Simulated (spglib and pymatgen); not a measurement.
A powder of KRb2CrF6 is cubic.

Simulated powder pattern, Fe Kα, λ = 1.93735 Å (kinematic, ideal powder, no thermal factors, no anomalous dispersion; the 18 strongest lines at most, above 1 %, up to 2θ = 90°):

| 2θ (°) | I/Imax (%) |
|---|---|
| 22.06 | 6.3 |
| 25.52 | 1.9 |
| 36.41 | 100 |
| 44.99 | 24 |
| 52.44 | 44 |
| 59.20 | 2.6 |
| 65.52 | 33 |
| 70.05 | 2.3 |
| 77.34 | 25 |
| 83.01 | 1.9 |
| 88.62 | 20 |

What lattice and cell parameters give these lines?

With 1/d² = (h² + k² + l²)/a², the values of sin²θ stand in the ratios 3 : 4 : 8 : 12 : 16 : 20 : 24 : 27 : 32 : 36 : 40. Centring F, a = b = c = 8.770 Å, α = β = γ = 90.00°. Lines: 22.06° (111), 25.52° (200), 36.41° (220), 44.99° (222), 52.44° (400), 59.20° (420), 65.52° (422), 70.05° (511)+(333), 77.34° (440), 83.01° (442)+(600), 88.62° (620). The structure behind the pattern has space group Fm-3m (No. 225); the lines alone need not fix it.

The structure is the DFT-relaxed one (GGA, GGA+U or r2SCAN) of Materials Project entry mp-556264. Worked out with spglib and pymatgen to 0.01 Å.
